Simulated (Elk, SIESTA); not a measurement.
A SIESTA input for a self-consistent single point of Co₃Ni (P6_3/mmc, 8 atoms in the cell) (DFT, LDA PW92, numerical atomic orbitals DZP, PseudoDojo LDA standard norm-conserving potentials (rewritten from UPF to PSML)):

```
# files in the folder: Co.psml Ni.psml (PseudoDojo LDA standard)
SystemName  Co3Ni
SystemLabel siesta

NumberOfAtoms                8
NumberOfSpecies              2
%block ChemicalSpeciesLabel
  1 27 Co
  2 28 Ni
%endblock ChemicalSpeciesLabel
LatticeConstant              4.846972 Ang
%block LatticeVectors
     1.000000000    0.000000000    0.000000000
    -0.500000000    0.866025428    0.000000000
     0.000000000    0.000000000    0.808778553
%endblock LatticeVectors
AtomicCoordinatesFormat      Fractional
%block AtomicCoordinatesAndAtomicSpecies
     0.165005000    0.330010000    0.250000000  1
     0.834995000    0.669990000    0.750000000  1
     0.834995000    0.165005000    0.750000000  1
     0.165005000    0.834995000    0.250000000  1
     0.669990000    0.834995000    0.250000000  1
     0.330010000    0.165005000    0.750000000  1
     0.666667000    0.333333000    0.250000000  2
     0.333333000    0.666667000    0.750000000  2
%endblock AtomicCoordinatesAndAtomicSpecies

XC.functional                LDA
XC.authors                   PW92
PAO.BasisSize                DZP
PAO.EnergyShift              0.01 Ry
MeshCutoff                   350 Ry
%block kgrid.MonkhorstPack
    4   0   0  0.0
    0   4   0  0.0
    0   0   5  0.0
%endblock kgrid.MonkhorstPack
OccupationFunction           FD
ElectronicTemperature        0.1 eV
Spin                         polarized
%block DM.InitSpin
  1 +3.00
  2 +3.00
  3 +3.00
  4 +3.00
  5 +3.00
  6 +3.00
  7 +2.00
  8 +2.00
%endblock DM.InitSpin

MaxSCFIterations             150
SCF.Mixer.Method             Pulay
SCF.Mixer.Weight             0.1
SCF.Mixer.History            8
SCF.DM.Tolerance             1.0E-05
Diag.ParallelOverK           true
WriteForces                  true
Charge.Mulliken              end
```

Question: Write the same calculation as an input for Elk.

Answer: This is the input that was run; spellings and numerical settings could be chosen otherwise.

```
tasks
  0

xctype
  3

spinpol
  .true.

reducebf
  0.5

rgkmax
  7.0

rmtscf
  0.9

nempty
  8

stype
  3

swidth
  0.00367493

scale
  9.159449741

avec
    1.0000000000   -0.0000000032    0.0000000000
   -0.4999999972    0.8660254054    0.0000000000
    0.0000000000    0.0000000000    0.8087785416

sppath
  'species/'

atoms
  2   : nspecies
  'Co.in'   : spfname
  6   : natoms; atposl, bfcmt below
  0.1650040000  0.3300090000  0.2500000000    0.0 0.0 -0.75
  0.8349940000  0.6699890000  0.7500000000    0.0 0.0 -0.75
  0.8349940000  0.1650040000  0.7500000000    0.0 0.0 -0.75
  0.1650040000  0.8349940000  0.2500000000    0.0 0.0 -0.75
  0.6699890000  0.8349940000  0.2500000000    0.0 0.0 -0.75
  0.3300090000  0.1650040000  0.7500000000    0.0 0.0 -0.75
  'Ni.in'   : spfname
  2   : natoms; atposl, bfcmt below
  0.6666666667  0.3333333333  0.2500000000    0.0 0.0 -0.5
  0.3333333333  0.6666666667  0.7500000000    0.0 0.0 -0.5

ngridk
  4 4 5
```

Basis, cutoffs, solver keys and any potentials are the target program's own. This input uses DFT, LDA (PW92), all-electron FP-LAPW, Elk's shipped species files, default APW+lo basis. LDA parametrisations can differ slightly between programs.

The starting cell comes from a database of computed structures (which also holds hypothetical and non-ambient phases and stackings), without a prior relaxation at this level. For this run, on top of that: lattice scaled by 0.98.
